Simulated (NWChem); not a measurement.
|  | SMILES | formula | geometry optimised at |
|---|---|---|---|
| A | NB | BNH4 | PBE0/def2-SVP |
| B | C[SiH2]CF | C2H7FSi | PBE0/def2-SVP |
| C | C=C=C([SiH3])Cl | C3H5ClSi | PBE0/def2-SVP |
| D | O=C1OC[SiH2]1 | C2H4O2Si | PBE0/def2-SVP |

Rank by dipole moment, lowest first, as NWChem gives it at TPSSh/def2-TZVP. Flexible species stand in one conformer each, which need not be the lowest.

B (1.36 D), C (1.74 D), A (2.03 D), D (4.14 D)
